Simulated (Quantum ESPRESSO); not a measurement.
# Quadrupole interaction in Cs$_{2}$RbScBr$_{6}$ (changed cell)

```xyz
10
Lattice="0.0000 6.0079 5.8294 6.0079 0.0000 5.8294 6.0079 6.0079 0.0000" Properties=species:S:1:pos:R:3 pbc="T T T"
Cs     9.0118     9.0118     8.7441
Cs     3.0039     3.0039     2.9147
Rb     6.0079     6.0079     5.8294
Sc     0.0000     0.0000     0.0000
Br     2.6777     6.0079     5.8294
Br     9.3380     6.0079     5.8294
Br     6.0079     2.6777     5.8294
Br     6.0079     9.3380     5.8294
Br     6.0079     6.0079     2.6290
Br     6.0079     6.0079     9.0299
```
The cell was made here from a computed Materials Project entry: strained by -2 % along the cube axis and by +1 % across it, atoms relaxed (PBE without dispersion, pw.x of a modified build of Quantum ESPRESSO, symmetry kept). The parent is Cs2RbScBr6 in Fm-3m; whether this form has been observed was not checked. Stability against distortions was not tested. The run has no spin polarisation.

Computed: field gradients by the PAW reconstruction of the field gradient on a scalar-relativistic PBE ground state (Quantum ESPRESSO, JTH datasets), 20 Ha, k-mesh 4×4×4 through Γ.

```tsv
site	site symmetry	Vzz (a.u.)	η_Q	∣C_Q∣ (MHz)
Cs (atoms 1, 2)	-4m2	under 0.02	–	under 0.016 (¹³³Cs)
Rb (atom 3)	4/mmm	-0.153	0.00	9.95 (⁸⁵Rb)
Sc (atom 4)	4/mmm	-0.096	0.00	4.95 (⁴⁵Sc)
Br1 (atoms 5, 6, 7, 8)	m2m	1.215	0.09	89.4 (⁷⁹Br)
Br2 (atoms 9, 10)	4mm	1.096	0.00	80.6 (⁷⁹Br)
```

Quadrupole moments taken as inputs (sizes, barn, from the tables of PySCF and pymatgen): ¹³³Cs 0.00343, ⁸⁵Rb 0.276, ⁴⁵Sc 0.22, ⁷⁹Br 0.313.

Convention: |Vzz| is the largest principal value, η_Q = (Vxx − Vyy)/Vzz, |C_Q| = |eQVzz/h|. Cores are frozen. Against all-electron runs on small test molecules, this scheme's |Vzz| missed by −11 % on Sc, −5 % on Br. Rb had no test against all-electron runs. Static lattice: thermal averaging is not included.
